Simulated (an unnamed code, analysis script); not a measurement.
# Stoner picture of TiBr2, part 2 of 2

Aim: the energy of TiBr2 as its total moment is fixed at a series of values, and its answer to a field.

unnamed code; r²SCAN with U = 3 eV on Ti d, PAW (JTH files).

So far. Step 2 (The collinear state): The run ends ferromagnetic, with a net moment of 2 μB a cell. With one Ti atom carrying the moment, parallel order of its images is forced by the cell, not found. Step 3 (Without spin): The free collinear run lies 2007 meV below it.

The database entry behind the starting cell has ideal inner coordinates that were not refined, so it need not match the best structure at ambient conditions.

## Step 4: Total moment fixed at 0.371 μB

Level of this step: unnamed-code DFT, collinear, total moment fixed by two Fermi levels; r2SCAN+U, PAW JTH (unnamed code).

Two Fermi levels, one a spin, hold the total moment exactly, which reaches states that a free run would leave.

input.yaml reads:

```yaml
crystal:
  lattice:
    - [3.629, 0.0, 0.0]
    - [-1.8145, 3.1428061903, 0.0]
    - [0.0, 0.0, 6.492]
  atoms:
    - { symbol: Ti, position: [0.0, 0.0, 0.0], spin: 0.371 }
    - { symbol: Br, position: [0.3333333333, 0.6666666667, 0.25] }
    - { symbol: Br, position: [0.6666666667, 0.3333333333, 0.75] }
magnetization:
  spin_polarized: true
  initial_magnetization: 0.371
  spin_locking: { lock_magnetization: hard }
kpoints:
  mp_grid: { grid: [6, 6, 3] }
hamiltonian:
  xc: r2scan
  pseudopotentials: { kind: paw, source: jth }
  hubbard: { sites: [{ species: Ti, l: d, u_eff: 3.0 }] }
scf:
  occupations: { method: fermi_dirac, width: 0.05 }
  max_iter: 120
  convergence: { dr2_threshold: 1.0e-08 }
basis:
  ecutwfc: 1230.0
```

Command:

```
$ dft run input.yaml --threads 1 --pin off --max-ram 2048MiB --backend cpu --events-out ev --progress --plain --runs-dir out
```

Numbers of over 12 decimals in the logs are rounded to 6 here.

Output:

```text
Warning: <dir> the checks of this Ti dataset prove no rule for summing its radial tables, as where they were carried onto another mesh than they were made on, and Gregory's rule is taken, under which a leading mesh point left out moves its sums only by what lay on the interval it spanned. That does not make them correct, and they differ from Quantum ESPRESSO's on this file; a re-export a fraction of a mesh step off can move them. hamiltonian.pseudopotentials.radial_quadrature: simpson_from_first_knot sums it by `pw.x`'s rule; on a PAW file no value gives `pw.x`'s numbers. What more to know: hamiltonian.pseudopotentials.radial_quadrature, in the input reference
Warning: <dir> the checks of this Br dataset prove no rule for summing its radial tables, as where they were carried onto another mesh than they were made on, and Gregory's rule is taken, under which a leading mesh point left out moves its sums only by what lay on the interval it spanned. That does not make them correct, and they differ from Quantum ESPRESSO's on this file; a re-export a fraction of a mesh step off can move them. hamiltonian.pseudopotentials.radial_quadrature: simpson_from_first_knot sums it by `pw.x`'s rule; on a PAW file no value gives `pw.x`'s numbers. What more to know: hamiltonian.pseudopotentials.radial_quadrature, in the input reference
Warning: This run holds its total moment fixed (magnetization.spin_locking.lock_magnetization: hard) and mixes its density by anderson or broyden (scf.mixing.algorithm, typed or taken by auto). Slabs with a fixed moment have converged under broyden above another state at the same moment, at the default mixing steps and at smaller ones, and under scf.lower_state_search: standard, light or off a state that such a mixer [...]
Ti: projections on atomic orbitals take those of the free atom [Ne] 3s2 3p6 3d2 4s2, of charge +0.00 (hamiltonian.pseudopotentials.projection_atoms); the dataset's partial waves leave at most 1.9e-4 of an orbital's norm unspanned inside its sphere
Br: projections on atomic orbitals take those of the free atom [Ar 3d10] 4s2 4p5, of charge +0.00 (hamiltonian.pseudopotentials.projection_atoms); the dataset's partial waves leave at most 8.1e-8 of an orbital's norm unspanned inside its sphere
Engine: dft, aarch64-unknown-linux-gnu
Pseudopotentials: kind: paw
Pseudopotential: Ti, paw, valence charge 12, recommended cutoff 1230 eV (normal), Ti.paw
Pseudopotential: Br, paw, valence charge 7, recommended cutoff 300 eV (normal), Br.paw
Functional definition: r2SCAN
  parameter k0 = 0.174
  parameter k1 = 0.065
  parameter a1 = 4.9479
  exchange = r2scan_x(k0 = k0, k1 = k1, a1 = a1)
  correlation = r2scan_c
Crystal: 3 atoms, lattice volume = 74.043 Å³
[...]
SCF iter   9: F=—  HF=-8086.104065 eV  |F-HF|=—  |Δ(HF+E_count)|=   1.24e-4  Δρ=3.59e-3 (↑1.88e-3 ↓3.59e-3)  dr2=6.75e-3  dr2_τ=1.80e-4  dr2_m=3.82e-3  M=0.371 μB ∫|m|=0.976 μB  β_m=1.20  ethr=4.60e-5  ⟨swp⟩=1.7  Hψ=874  notcnv=0  defer=17  κ⁻¹=5.6e-5(r=8)
SCF iter  10: F=—  HF=-8086.126232 eV  |F-HF|=—  |Δ(HF+E_count)|=   2.22e-2  Δρ=2.91e-3 (↑6.93e-4 ↓2.91e-3)  dr2=4.10e-3  dr2_τ=6.94e-5  dr2_m=1.11e-3  M=0.371 μB ∫|m|=0.946 μB  β_m=1.20  ethr=2.60e-5  ⟨swp⟩=2.9  Hψ=1236  notcnv=0  defer=18  κ⁻¹=4.4e-5(r=8)
[...]
SCF 1 converged in 20 iterations: F = -8086.137639 eV  dr2 = 5.94e-9
[...]
Symmetry: 4 space group operations
k-points: 34 of 108
[...]
Starting moments: Σ|m| = 0.371 μB on 1 of 3 sites; this step starts from the density that it was given
[...]
spin=Collinear: Kerker preconditioning applied to the charge; magnetization (m = ρ↑ − ρ↓) channel mixes plain (no charge-response kernel on spin).
[...]
this state was not tested for a lower state beside it, because the mixer in use, unlike msr1, does not test its closes by its own steps (another_mixer; see scf.mixing.algorithm and scf.lower_state_search)
SCF converged after 20 iterations
Magnetization: 0.3710 μB (13.1855 up, 12.8145 down)
Absolute magnetization: 1.0910 μB (∫|ρ↑−ρ↓|, with the PAW one-centre terms)
Spin contamination: 0.7476 ħ² per cell (⟨S²⟩ above its minimum at these occupations)
Per-site moments (μB) at R_I (Å): [(0.266631, 1.093242), (-0.00195877, 1.093242), (-0.00195877, 1.093242)]
Free energy (F): -8086.137639 eV
Harris-Foulkes:  -8086.137639 eV  (|F-HF|=1.18e-9)
Internal energy: -8086.111619 eV  (E = F + TS)
E sigma→0 (E₀):  -8086.124629 eV
Entropy (-TS):   -0.026020 eV (-8.673 meV/atom)
Fermi energy:    7.214779 (↑ 7.392940, ↓ 7.036619) eV
--- Per-component energies (eV) ---
  E_band       = -259.551250
  E_kinetic    = 476.686102
  E_local      = -1795.053067  (includes V_loc(G=0)·N_el)
  E_nonlocal   = 130.607325
  E_hartree    = 714.620582
  E_xc         = -394.997217
  E_vxc        = -369.113004  (∫ρ·V_xc dr)
  E_hubbard    = 1.942727  (on-site DFT+U / exact-exchange correction)
  E_vhub       = -0.237596  (the Hubbard potential's part of the band-sum identity)
  E_paw        = -5771.278291  (= ΣΔE_a)
  E_vpaw       = -149.624335  (= ΣTr[D̂ρ^β])
  E_aug_tail   = 0.000001  (compensation charges beyond the density's cutoff)
  E_vtau       = 17.941411  (kinetic-family band-sum trace: ∫τ·v_τ [+ j·A + Jᵃ·Aᵃ] dr)
  E_ewald      = -1448.071637
  E_core_change = -0.568144  (= ΣΔE_core)
  E_smearing   = -0.026020  (= −TS)
  E_closure    = 0.000000  (closes the sum)
  Σ components = -8086.137639   (vs F -8086.137639, Δ=0.00e0)
Occupation matrices written to <dir>
Error: SIGTERM received: cancelled ahead of the end of the searches for a lower state and the checks behind the self-consistent cycle: the result that stood is reported, with what was made of it, and may lie above the state on which the run would have ended. Run again (if it sets checkpoint.write, name a new directory there), the deck makes the searches and checks
```

The job ended after 11 min (1 thread of Arm Neoverse N1, shared host; peak memory 1.7 GiB).

The run was cut off at the time left to it in the session, and no result is taken from it.

## Step 5: Total moment fixed at 0.743 μB

input.yaml, the sections that differ from step 4:

```yaml
crystal:
  lattice:
    - [3.629, 0.0, 0.0]
    - [-1.8145, 3.1428061903, 0.0]
    - [0.0, 0.0, 6.492]
  atoms:
    - { symbol: Ti, position: [0.0, 0.0, 0.0], spin: 0.743 }
    - { symbol: Br, position: [0.3333333333, 0.6666666667, 0.25] }
    - { symbol: Br, position: [0.6666666667, 0.3333333333, 0.75] }
magnetization:
  spin_polarized: true
  initial_magnetization: 0.743
  spin_locking: { lock_magnetization: hard }
# kpoints, hamiltonian, scf, basis: as in step 4
```

Output:

```text
[...]
SCF 1 converged in 18 iterations: F = -8086.157171 eV  dr2 = 5.75e-9
[...]
Symmetry: 4 space group operations
k-points: 34 of 108
[...]
Starting moments: Σ|m| = 0.743 μB on 1 of 3 sites; this step starts from the density that it was given
[...]
spin=Collinear: Kerker preconditioning applied to the charge; magnetization (m = ρ↑ − ρ↓) channel mixes plain (no charge-response kernel on spin).
[...]
```

Run time: 11 min. Hardware: 1 thread; peak memory 1.7 GiB.

The run was cut off at the time left to it in the session, and no result is taken from it.

## Step 6: A run with settings changed

A test of how the program answers to a changed input.

input.yaml, the sections that differ from step 5:

```yaml
crystal:
  lattice:
    - [3.629, 0.0, 0.0]
    - [-1.8145, 3.1428061903, 0.0]
    - [0.0, 0.0, 6.492]
  atoms:
    - { symbol: Ti, position: [0.0, 0.0, 0.0], spin: 1.486 }
    - { symbol: Br, position: [0.3333333333, 0.6666666667, 0.25] }
    - { symbol: Br, position: [0.6666666667, 0.3333333333, 0.75] }
magnetization:
  spin_polarized: true
  initial_magnetization: 1.486
  spin_locking: { lock_magnetization: hard }
  noncollinear: true
scf:
  occupations: { method: fermi_dirac, width: 0.05 }
  max_iter: 60
  convergence: { dr2_threshold: 1.0e-08 }
# kpoints, hamiltonian, basis: as in step 5
```

Output:

```text
Error: 3 input errors — fix all and re-run
  1. inconsistent input (magnetization.noncollinear, magnetization.spin_polarized): are mutually exclusive — non-collinear runs carry the full vector magnetisation; drop spin_polarized
  2. inconsistent input (magnetization.initial_magnetization, magnetization.noncollinear): a scalar total moment does not define a direction under noncollinear: true — seed per-atom `spin:`/`spin_axis:` or `per_species` instead
  3. inconsistent input (magnetization.spin_locking.lock_magnetization, magnetization.noncollinear): is not supported with noncollinear: true — a scalar total-moment target does not define a direction; lock the per-atom seeds with lock_spins (vector lock) or lock_directions (direction lock) instead
```

Wall time 0.03 s (1 thread); peak memory 0.032 GiB.

The run ended with an error.

The program's message: “Error: 3 input errors — fix all and re-run”

The change that led to it: magnetization.

[Logs and program files are shortened in this print: banners, set-up blocks, solver, clock and traceback lines can be left out without a mark of their own.]

[Logs are printed without paths, hosts, clocks, repeated set-up lines and the standing remarks that a program may print on its own settings, such as how far it seeks lower states.]

[Hosts, paths, dates, database ids (printed as entryN), source tags and the programs' standing remarks are cut or masked in the printed files.]
